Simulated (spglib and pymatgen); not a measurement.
Nb3TeI7 in P3m1

```cif
data_I7Nb3Te
_chemical_formula_sum 'Nb3 Te1 I7'
_space_group_name_H-M_alt 'P3m1'
_space_group_IT_number 156
_space_group_name_Hall 'P 3 -2"'
_cell_length_a 7.73540
_cell_length_b 7.73540
_cell_length_c 7.15341
_cell_angle_alpha 90.000
_cell_angle_beta 90.000
_cell_angle_gamma 120.000
loop_
_atom_site_label
_atom_site_type_symbol
_atom_site_symmetry_multiplicity
_atom_site_Wyckoff_symbol
_atom_site_fract_x
_atom_site_fract_y
_atom_site_fract_z
_atom_site_occupancy
Nb1 Nb 3 d 0.26350 0.13175 0.49926 1
Te1 Te 1 a 0.00000 0.00000 0.21003 1
I1 I 3 d 0.16835 0.33669 0.75680 1
I2 I 3 d 0.00061 0.50030 0.28137 1
I3 I 1 c 0.66667 0.33333 0.70726 1
```

Task: What layers does a cut along (012) meet, and what is the surface unit cell?

Result: Surface mesh 7.735 Å × 15.188 Å, angle 90.0°, area 117.49 Å². The stacking repeats (up to a lateral shift) every 3.155 Å. Layers (atoms within 0.1 Å grouped), per mesh:

| layer | height (Å) | atoms | gap to next (Å) |
|---|---|---|---|
| 1 | 0.00 | I2 | 0.24 |
| 2 | 0.24 | Te | 0.45 |
| 3 | 0.68 | I | 0.57 |
| 4 | 1.25 | Nb I | 0.34 |
| 5 | 1.59 | I | 0.67 |
| 6 | 2.26 | I2 | 0.21 |
| 7 | 2.48 | Nb2 | 0.68 |

The structure is the DFT-relaxed one (GGA, GGA+U or r2SCAN) of Materials Project entry mp-567713. Worked out with spglib and pymatgen to 0.01 Å.
